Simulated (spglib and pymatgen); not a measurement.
```cif
data_Cl24K8Li4Tm4
_chemical_formula_sum 'K8 Li4 Tm4 Cl24'
_space_group_name_H-M_alt 'Fm-3m'
_space_group_IT_number 225
_space_group_name_Hall '-F 4 2 3'
_cell_length_a 10.32082
_cell_length_b 10.32082
_cell_length_c 10.32082
_cell_angle_alpha 90.000
_cell_angle_beta 90.000
_cell_angle_gamma 90.000
loop_
_atom_site_label
_atom_site_type_symbol
_atom_site_symmetry_multiplicity
_atom_site_Wyckoff_symbol
_atom_site_fract_x
_atom_site_fract_y
_atom_site_fract_z
_atom_site_occupancy
K1 K 8 c 0.25000 0.25000 0.25000 1
Li1 Li 4 b 0.50000 0.50000 0.50000 1
Tm1 Tm 4 a 0.00000 0.00000 0.00000 1
Cl1 Cl 24 e 0.00000 0.00000 0.25104 1
```

Problem. Compute the powder pattern for neutron radiation (λ = 1.5401 Å).

Solution. Simulated powder pattern, neutron, λ = 1.5401 Å (kinematic, ideal powder, no thermal factors, coherent scattering alone; the 30 strongest lines at most, above 1 %, up to 2θ = 90°):

```
2θ (°)  d (Å)  I/Imax (%)          hkl
------  -----  ----------  -----------
14.85   5.959         8.1        (111)
17.16   5.160          18        (200)
24.37   3.649         2.8        (220)
28.65   3.112         7.6        (311)
29.96   2.979         100        (222)
34.73   2.580          78        (400)
37.96   2.368         5.0        (331)
38.98   2.308          15        (420)
42.88   2.107         1.9        (422)
45.62   1.986         3.9  (511)+(333)
49.93   1.824          83        (440)
52.39   1.745         4.6        (531)
53.19   1.720          11  (442)+(600)
56.31   1.632         1.2        (620)
58.58   1.574         2.2        (533)
59.33   1.556          91        (622)
62.25   1.490          39        (444)
64.39   1.445         3.4  (711)+(551)
65.10   1.431         6.4        (640)
67.88   1.379         1.9        (642)
69.93   1.344         5.4  (731)+(553)
73.30   1.290          23        (800)
75.28   1.261         2.1        (733)
75.94   1.252          11  (644)+(820)
78.56   1.216         1.2  (822)+(660)
80.50   1.192         3.1  (751)+(555)
81.15   1.184          60        (662)
83.72   1.154          80        (840)
85.65   1.133         3.9  (753)+(911)
86.29   1.126         9.2        (842)
```

Coordinates from mp-1111657 of the Materials Project (computed, not measured). By spglib and pymatgen, symprec 0.01 Å.
